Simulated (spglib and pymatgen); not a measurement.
**Ho(CoGe)2 structure problem**

An unreduced description of a crystal follows.

```cif
data_Co2Ge2Ho
_chemical_formula_sum 'Co2 Ge2 Ho1'
_space_group_name_H-M_alt 'P 1'
_space_group_IT_number 1
_cell_length_a 5.72525
_cell_length_b 5.72525
_cell_length_c 5.53086
_cell_angle_alpha 90.000
_cell_angle_beta 118.883
_cell_angle_gamma 39.943
loop_
_space_group_symop_operation_xyz
  'x, y, z'
loop_
_atom_site_label
_atom_site_type_symbol
_atom_site_fract_x
_atom_site_fract_y
_atom_site_fract_z
_atom_site_occupancy
Co1 Co 0.19640 0.06692 0.51513 1
Co2 Co 0.19640 0.06692 0.01513 1
Ge1 Ge 0.94118 0.56692 0.13752 1
Ge2 Ge 0.45162 0.56692 0.39274 1
Ho1 Ho 0.19640 0.56692 0.76513 1
```

**Question.** What is the symmetry of this crystal? Give space group, standard cell and sites.

**Answer.** Tetragonal, point group 4/mmm, Pearson symbol tI10; the primitive cell holds 5 atoms. Sites, in one of the equivalent choices of origin:

Space group I4/mmm (No. 139); a = b = 3.911 Å, c = 10.026 Å, α = β = γ = 90.00°

```csv
atom,site,symmetry,x,y,z
Ho,2a,4/mmm,0.0000,0.0000,0.0000
Co,4d,-4m2,0.0000,0.5000,0.2500
Ge,4e,4mm,0.0000,0.0000,0.3724
```

Coordinates from mp-4415 of the Materials Project (computed, not measured). By spglib and pymatgen, symprec 0.01 Å.
